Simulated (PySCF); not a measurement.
Gas-phase reaction: CH3SiCl3 + 2 CH3 + 2 SiH3 = 3 SiH3Cl + C3H6 (cyclic)

Computed with PySCF and rigid-rotor harmonic-oscillator thermochemistry at 1 bar. † marks an energy on the PBE0/def2-TZVP geometry and frequencies; other levels use their own. MP2 freezes the core. 6-31G* has spherical d functions here. Open shells (unrestricted): CH3 (multiplicity 2), SiH3 (multiplicity 2); the rest are closed-shell singlets. MP2 isn't extrapolated to the basis-set limit.

```tsv
level	ΔH°(298 K), kJ
HF/6-31G*	(withheld)
MP2/def2-SVP†	(withheld)
MP2/def2-TZVPP†	-480
PBE/def2-SVP	-471
ωB97X-V/def2-TZVP†	-499
```

Problem. Some entries are withheld; supply them.

Solution. 
- HF/6-31G*, ΔH°(298 K), kJ: -307
- MP2/def2-SVP†, ΔH°(298 K), kJ: -468
